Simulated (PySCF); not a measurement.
Gas-phase reaction: 2 InCl2 + 2 H2 → 2 InH2Cl + Cl2

Computed with PySCF and rigid-rotor harmonic-oscillator thermochemistry at 1 bar. † marks an energy on the PBE0/def2-TZVP geometry and frequencies. Open shells (unrestricted): InCl2 (multiplicity 2); the rest are closed-shell singlets. B3LYP is the form with VWN-RPA correlation. In: scalar-relativistic def2 core potential, no spin-orbit coupling. InCl2, InH2Cl: computed as isolated molecules; such fragments, hydroxides, amides, oligomers or adducts are transient or little studied in the gas. The harmonic model lacks anharmonicity and excited electronic states, which grow with temperature; levels with a mode under 35 cm⁻¹ are left out. Soft modes under 120 cm⁻¹ make the harmonic entropy rough for InCl2.

ΔH° and ΔS° at 298 K: B3LYP/def2-TZVP† 270 kJ, -114 J/K; BLYP/def2-TZVP† 283 kJ, -114 J/K; HF/def2-TZVP† 316 kJ, -114 J/K.

**Question.** With the heat capacities included, give log10 K (1 bar) at 500, 600, 800, 1600, 2500 K from B3LYP/def2-TZVP†, BLYP/def2-TZVP†, HF/def2-TZVP†.

**Answer.** 
| T (K) | B3LYP/def2-TZVP† | BLYP/def2-TZVP† | HF/def2-TZVP† |
|---|---|---|---|
| 500 | -34.3 | -35.6 | -39.1 |
| 600 | -29.6 | -30.7 | -33.6 |
| 800 | -23.8 | -24.7 | -26.8 |
| 1600 | -15.0 | -15.4 | -16.5 |
| 2500 | -11.7 | -11.9 | -12.6 |
